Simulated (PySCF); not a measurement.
Gas-phase reaction: 2 SnS + 4 H2 → 2 SnH4 + S2

Energies from PySCF (xtb for GFN2), thermal terms from the rigid-rotor harmonic-oscillator model, ideal gas at 1 bar. † marks an energy on the PBE0/def2-TZVP geometry and frequencies; other levels use their own. CCSD(T) freezes the core. Open shells (unrestricted): S2 (multiplicity 3); the rest are closed-shell singlets. GFN2 has no spin-polarisation term. B3LYP is the form with VWN-RPA correlation. Sn: scalar-relativistic def2 core potential, no spin-orbit coupling. CCSD(T) isn't extrapolated to the basis-set limit; its ΔH°(298 K) is 183.8 kJ in def2-SVP and 185.5 kJ in def2-TZVPP. The harmonic model lacks anharmonicity and excited electronic states, which grow with temperature; levels with a mode under 35 cm⁻¹ are left out. Warning, large T1 diagnostic: SnS (CCSD(T)/def2-TZVPP†).

ΔH° and ΔS° at 298 K: B3LYP/def2-TZVP† 217 kJ, -323 J/K; CCSD(T)/def2-TZVPP† 185 kJ, -323 J/K; GFN2-xTB 197 kJ, -328 J/K; PBE/def2-SVP 184 kJ, -324 J/K; PBE0/def2-SVP† 141 kJ, -323 J/K; ωB97X-V/def2-TZVP† 129 kJ, -323 J/K.

Problem. With the heat capacities included, give log10 K (1 bar) at 500, 1000, 1600, 1800, 2500 K from B3LYP/def2-TZVP†, CCSD(T)/def2-TZVPP†, GFN2-xTB, PBE/def2-SVP, PBE0/def2-SVP†, ωB97X-V/def2-TZVP†.

Solution. 
| T (K) | B3LYP/def2-TZVP† | CCSD(T)/def2-TZVPP† | GFN2-xTB | PBE/def2-SVP | PBE0/def2-SVP† | ωB97X-V/def2-TZVP† |
|---|---|---|---|---|---|---|
| 500 | -39.8 | -36.5 | -38.0 | -36.4 | -31.9 | -30.6 |
| 1000 | -28.9 | -27.2 | -28.1 | -27.2 | -24.9 | -24.3 |
| 1600 | -24.6 | -23.6 | -24.2 | -23.5 | -22.1 | -21.7 |
| 1800 | -23.8 | -22.8 | -23.4 | -22.7 | -21.6 | -21.2 |
| 2500 | -21.7 | -21.1 | -21.5 | -21.0 | -20.2 | -19.9 |
